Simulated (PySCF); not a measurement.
Gas-phase reaction: 3 B₂H₆ + 3 N₂ = 2 borazine + 6 H

Energies from PySCF, thermal terms from the rigid-rotor harmonic-oscillator model, ideal gas at 1 bar. † marks an energy on the PBE0/def2-TZVP geometry and frequencies; other levels use their own. MP2 freezes the core. Open shells (unrestricted): H (multiplicity 2); the rest are closed-shell singlets. B3LYP is the form with VWN-RPA correlation. MP2 isn't extrapolated to the basis-set limit.

```json
[
 {"level": "B3LYP/def2-TZVP†", "ΔH°(298 K), kJ": "?"},
 {"level": "MP2/def2-SVP†", "ΔH°(298 K), kJ": "47"},
 {"level": "PBE/def2-SVP", "ΔH°(298 K), kJ": "34"},
 {"level": "PBE/def2-TZVP†", "ΔH°(298 K), kJ": "150"},
 {"level": "PBE0/def2-TZVP", "ΔH°(298 K), kJ": "?"}
]
```

Task: What belongs in the gaps?

Result: 
- B3LYP/def2-TZVP†, ΔH°(298 K), kJ: 200
- PBE0/def2-TZVP, ΔH°(298 K), kJ: 96
